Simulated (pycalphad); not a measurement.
**Effect of Cu content in Mg-Cu-Al-Li**

Source of the numbers: pycalphad with the COST 507 light-alloy database (1999); pressure 1 atm. These are 1990s assessments: newer ones move some temperatures and phases. The system is extrapolated from its subsystems; higher-order compounds may be missing. Phase fractions are per mole of atoms.

```tsv
alloy	liquidus (°C)	first solid	solidus (°C)	phases at 377 °C
Mg-2.76Cu-11.59Al-1.56Li (at.%)	564	hcp	449	hcp 0.85, QPHASE 0.15
Mg-11.02Cu-11.59Al-1.56Li (at.%)	557	LAVES_C15	502	hcp 0.67, LAVES_C36 0.33
Mg-16.53Cu-11.59Al-1.56Li (at.%)	___	LAVES_C15	___	___
```

Q: Some entries are withheld; supply them.

A: 
- Mg-16.53Cu-11.59Al-1.56Li (at.%), liquidus (°C): 632
- Mg-16.53Cu-11.59Al-1.56Li (at.%), solidus (°C): 528
- Mg-16.53Cu-11.59Al-1.56Li (at.%), phases at 377 °C: hcp 0.58, LAVES_C15 0.42

Database names, with the compositions (at.%) that they take in these runs: LAVES_C36: Cu 30-38 Al 29-37 Mg 33; QPHASE: Al 44 Mg 38 Cu 19; LAVES_C15: Cu 36-44 Mg 33 Al 23-30.
